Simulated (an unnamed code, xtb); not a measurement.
One start relaxed at several levels (xtb for GFN2-xTB, else the unnamed code in def2-TZVP; the unnamed code runs restricted): Al(Me)3(OH2), reference geometry (rough xTB geometry).

```xyz
16

Al     0.0784    -0.0052    -0.1729
C     -1.6811     0.4101    -1.0538
H     -1.5795     0.4043    -2.1421
H     -2.0749     1.4026    -0.8068
H     -2.4821    -0.3028    -0.8294
C      1.4150     1.4955    -0.0979
H      1.0304     2.4204     0.3457
H      1.7545     1.7716    -1.0995
H      2.3192     1.2410     0.4628
C      0.7199    -1.9102    -0.1488
H     -0.0816    -2.6451    -0.0114
H      1.4704    -2.1229     0.6192
H      1.1951    -2.1734    -1.0970
O     -0.5144     0.0128     1.6994
H     -0.5718    -0.7564     2.2713
H     -0.9976     0.7576     2.0611
```
Charge 0, spin multiplicity 1.

Bonds are judged by distance (1.2 times the sum of covalent radii, 1.32 for bridging hydrogen, 1.5 where pieces are held stiffly; atoms across a flat four-ring of two O, N, S or halogen bridges, and doubly bridged s-block atoms, are not joined).

```csv
level,first stationary point,lowering from it (kcal/mol),final structure,point group,Al–C bonds (Å),Al–O bonds (Å),C–H bonds (Å),lowest mode (cm⁻¹),"rough cost (core-s, shared machine)"
GFN2-xTB,minimum,0.0,"same bonds, four-coordinate with largest angles of 120° and 117°",Cs,2.008 to 2.011,1.972,1.093 to 1.096,51,-
PBE,minimum,0.0,"same bonds, four-coordinate with largest angles of 118° and 118°",Cs,1.979 to 1.993,2.099,1.102 to 1.104,84,600
B3LYP (VWN5),minimum,0.0,"same bonds, four-coordinate with largest angles of 118° and 118°",Cs,1.975 to 1.986,2.081,1.095 to 1.097,75,1000
```
